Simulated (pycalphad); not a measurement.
All values are pycalphad results on the COST 507 light-alloy database (1999) (1 atm), not direct measurements. These are 1990s assessments: newer ones move some temperatures and phases. Kinetics are ignored, which matters at the lower temperatures.

Molar enthalpy of Cu-0.5161Cr (wt.%) in equilibrium (SER reference):

```tsv
T (°C)	H (kJ/mol)	phases
1977	70.98	LIQUID
1827	66.26	LIQUID
1677	61.53	LIQUID
1527	56.81	LIQUID
1377	52.09	LIQUID
1227	47.38	LIQUID
1152	45.02	LIQUID
1077	29.68	FCC_A1
1002	27.31	FCC_A1 + BCC_A2
927	24.90	FCC_A1 + BCC_A2
777	20.35	FCC_A1 + BCC_A2
627	16.02	FCC_A1 + BCC_A2
477	11.84	FCC_A1 + BCC_A2
327	7.77	FCC_A1 + BCC_A2
```

Cooling from 1152 °C to 1077 °C, across the freezing range, releases 15.3 kJ/mol, or 242 J/g. The slope is 31 J/(mol K) in the liquid and 32 J/(mol K) just below the solidus, where it includes any heat of precipitation. Liquidus 1081 °C, solidus 1077 °C. Changes were sought between steps of 75 K, so a narrower field can be missed.

FCC_A1 is fcc; BCC_A2 is bcc.
